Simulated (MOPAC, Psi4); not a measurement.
Two rigid molecules brought together: C3H12Si3 ··· H2 (SMILES C1[SiH2]C[SiH2]C[SiH2]1 and [H][H]). Monomers: optimised at B3LYP-D3(BJ) (def2-SVP and def2-TZVP), held rigid. Orientation: lowest of the rigid-body minima from ten starts at GFN2-xTB. R is the distance of the centres of mass, along which the second monomer moves.

Computed with: PM3, restricted, heats of formation (MOPAC); SAPT0/jun-cc-pVDZ, frozen core (Psi4).

Interaction energies in kJ/mol:

```
R / Å    PM3
-----  -----
4.52   -3.81
4.73   -3.46
4.94   -2.52
5.11   -1.83
5.31   -1.20
5.61   -0.60
5.97   -0.24
6.43   -0.07
7.14   -0.01
8.17    0.00
9.44    0.00
```

Problem. Predict the corresponding SAPT0/jun-cc-pVDZ column.

Solution. 4.52: 4.19; 4.73: 1.61; 4.94: 0.31; 5.11: -0.21; 5.31: -0.47; 5.61: -0.54; 5.97: -0.44; 6.43: -0.30; 7.14: -0.16; 8.17: -0.07; 9.44: -0.03 (kJ/mol).
